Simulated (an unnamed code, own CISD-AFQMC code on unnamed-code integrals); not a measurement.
H2Al, SMILES `[AlH2-]` (lower singlet) (charge -1, multiplicity 1). This singlet lies 0.59 eV below the relaxed triplet at the level composite: frozen-core CCSD(T) with HF/aug-cc-pV5Z and the correlation energy extrapolated as X^-3 from aug-cc-pVQZ and aug-cc-pV5Z, plus phaseless AFQMC minus CCSD(T) in aug-cc-pVTZ // B3LYP-D3(BJ)/def2-TZVPD (unnamed code).

Cartesian coordinates (Å):
```xyz
3

Al    -0.0023     0.7756     0.0000
H     -1.2345    -0.3913     0.0000
H      1.2367    -0.3843     0.0000
```
Charge -1, spin multiplicity 1.

Frozen-core energies in aug-cc-pVDZ from the unnamed code at a geometry from B3LYP-D3(BJ)/def2-TZVPD; the HF reference has <S^2> = 0.00 (restricted, and unstable towards unrestricted orbitals) and the T1 diagnostic is 0.017.

```json
[
 {"level": "HF", "energy (Ha)": "-243.02725", "difference from CCSDTQ (mHa)": "116.13"},
 {"level": "MP2", "energy (Ha)": "-243.11197", "difference from CCSDTQ (mHa)": "31.42"},
 {"level": "CCSD", "energy (Ha)": "-243.13977", "difference from CCSDTQ (mHa)": "3.62"},
 {"level": "CCSD(T)", "energy (Ha)": "-243.14246", "difference from CCSDTQ (mHa)": "0.93"},
 {"level": "CCSDT", "energy (Ha)": "-243.14323", "difference from CCSDTQ (mHa)": "0.15"},
 {"level": "CCSDT(Q)", "energy (Ha)": "-243.14336", "difference from CCSDTQ (mHa)": "0.03"},
 {"level": "phaseless AFQMC, CISD trial (own CISD-AFQMC code on the unnamed code integrals; ±0.13 mHa)", "energy (Ha)": "-243.14333", "difference from CCSDTQ (mHa)": "0.06"},
 {"level": "CCSDTQ", "energy (Ha)": "-243.14339", "difference from CCSDTQ (mHa)": "0.00"}
]
```
